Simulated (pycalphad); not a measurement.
Computed with pycalphad from the COST 507 light-alloy database (1999), at 1 atm. The data set is of 1999 and partly superseded. Phase fractions are per mole of atoms.

Problem. Give the equilibrium state of Cr-43.89Zn (wt.%) at 1090 K.

Solution. BCC_A2, fraction 0.603, with <0.01 Zn wt.%; LIQUID, fraction 0.397, with 97.2 Zn wt.%.

Problem. Give the equilibrium state of Cr-43.89Zn (wt.%) at 730 K.

Solution. 
```
T = 730.00 K, P = 101325 Pa, N = 1 mol of atoms
G = -28245 J/mol, H = 11252 J/mol, S = 54.10 J/(mol K)  (SER reference)
chemical potentials (J/mol): Cr -22777, Zn -37034
phase             fraction      x(Cr)      x(Zn)
BCC_A2              0.5870     1.0000   4.92e-05
CRZN13              0.4130     0.0714     0.9286
```

Database names, with the compositions (at.%) that they take in these runs: CRZN13: Zn 93 Cr 7. BCC_A2 is bcc.
